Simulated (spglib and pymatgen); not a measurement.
A powder of Ce$_{3}$SiAgS$_{7}$ is hexagonal.

Simulated powder pattern, Mo Kα, λ = 0.71073 Å (kinematic, ideal powder, no thermal factors, no anomalous dispersion; the 18 strongest lines at most, above 1 %, up to 2θ = 45°):

| 2θ (°) | I/Imax (%) |
|---|---|
| 4.55 | 73 |
| 8.40 | 30 |
| 10.59 | 45 |
| 11.54 | 100 |
| 12.07 | 66 |
| 14.14 | 38 |
| 14.86 | 42 |
| 15.42 | 25 |
| 15.82 | 62 |
| 16.47 | 82 |
| 17.94 | 56 |
| 18.63 | 83 |
| 21.28 | 34 |
| 21.77 | 50 |
| 22.16 | 31 |
| 29.33 | 41 |
| 31.05 | 25 |
| 33.10 | 32 |

### Question
What lattice and cell parameters give these lines?

### Answer
Centring P, a = b = 10.3296 Å, c = 5.7734 Å, α = β = 90.00°, γ = 120.00°. Lines: 4.55° (1 0 -1 0), 8.40° (1 0 -1 1), 10.59° (1 1 -2 1), 11.54° (2 0 -2 1), 12.07° (1 2 -3 0)+(2 1 -3 0), 14.14° (0002), 14.86° (1 0 -1 2), 15.42° (3 0 -3 1), 15.82° (2 2 -4 0), 16.47° (1 3 -4 0)+(3 1 -4 0), 17.94° (3 1 -4 1)+(1 3 -4 1), 18.63° (1 2 -3 2)+(2 1 -3 2), 21.28° (2 2 -4 2), 21.77° (1 3 -4 2)+(3 1 -4 2), 22.16° (1 4 -5 1)+(4 1 -5 1), 29.33° (5 1 -6 2)+(3 2 -5 3), 31.05° (1 6 -7 1)+(1 2 -3 4), 33.10° (1 3 -4 4)+(5 3 -8 1). The structure behind the pattern has space group P6₃ (No. 173); the lines alone need not fix it.

The structure is the DFT-relaxed one (GGA, GGA+U or r2SCAN) of Materials Project entry mp-866605. Analysis: spglib and pymatgen, 0.01 Å.
